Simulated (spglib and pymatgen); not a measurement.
Simulated powder pattern, Co Kα, λ = 1.79026 Å (kinematic, ideal powder, no thermal factors, no anomalous dispersion; the 14 strongest lines at most, above 1 %, up to 2θ = 90°):

```tsv
2θ (°)	I/Imax (%)
28.43	22
34.02	18
38.82	100
43.24	23
46.46	16
53.22	13
57.52	15
58.82	11
64.10	8.1
65.33	11
73.29	8.2
80.98	12
82.20	11
83.32	8.5
```

Pick the candidate that matches the pattern.
(A) La(SiNi)2, I4/mmm (No. 139), a = b = 4.1036 Å, c = 9.6519 Å, α = β = γ = 90.00°
(B) ErNiC2, Amm2 (No. 38), a = 3.5233 Å, b = 4.4703 Å, c = 5.9502 Å, α = β = γ = 90.00°
(C) LaNiC2, Amm2 (No. 38), a = 3.9968 Å, b = 4.5388 Å, c = 6.1195 Å, α = β = γ = 90.00°
(D) CeNiC2, Amm2 (No. 38), a = 3.8631 Å, b = 4.5090 Å, c = 6.0589 Å, α = β = γ = 90.00°

C, LaNiC2, Amm2 (No. 38), a = 3.9968 Å, b = 4.5388 Å, c = 6.1195 Å, α = β = γ = 90.00°

Other candidates: ErNiC2, DFT-relaxed, Materials Project mp-11723; CeNiC2, DFT-relaxed, Materials Project mp-19741; La(SiNi)2, DFT-relaxed, Materials Project mp-5898.

Coordinates from mp-1018048 of the Materials Project (computed, not measured). Analysis: spglib and pymatgen, 0.01 Å.
